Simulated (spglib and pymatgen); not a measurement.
## LaGeIr in I4₁md

```cif
data_Ge4Ir4La4
_chemical_formula_sum 'La4 Ge4 Ir4'
_space_group_name_H-M_alt 'I41md'
_space_group_IT_number 109
_space_group_name_Hall 'I 4bw -2'
_cell_length_a 4.37479
_cell_length_b 4.37479
_cell_length_c 14.23501
_cell_angle_alpha 90.000
_cell_angle_beta 90.000
_cell_angle_gamma 90.000
loop_
_atom_site_label
_atom_site_type_symbol
_atom_site_symmetry_multiplicity
_atom_site_Wyckoff_symbol
_atom_site_fract_x
_atom_site_fract_y
_atom_site_fract_z
_atom_site_occupancy
La1 La 4 a 0.00000 0.00000 0.24433 1
Ge1 Ge 4 a 0.00000 0.00000 0.66547 1
Ir1 Ir 4 a 0.00000 0.00000 0.83820 1
```

Question: Decompose the zone-centre vibrations into irreducible representations and say which are IR or Raman active.

Answer: Point group 4mm, 6 atoms in the primitive cell, 18 modes. Γ = 3A1 + 3B1 + 6E. Acoustic: A1 + E. IR active: 2A1 + 5E. Raman active: 2A1 + 3B1 + 5E. Silent: none. (Labels as in phonopy's character tables, standard setting.)

The structure is the DFT-relaxed one (GGA, GGA+U or r2SCAN) of Materials Project entry mp-1077512. (spglib and pymatgen; tolerance 0.01 Å.)
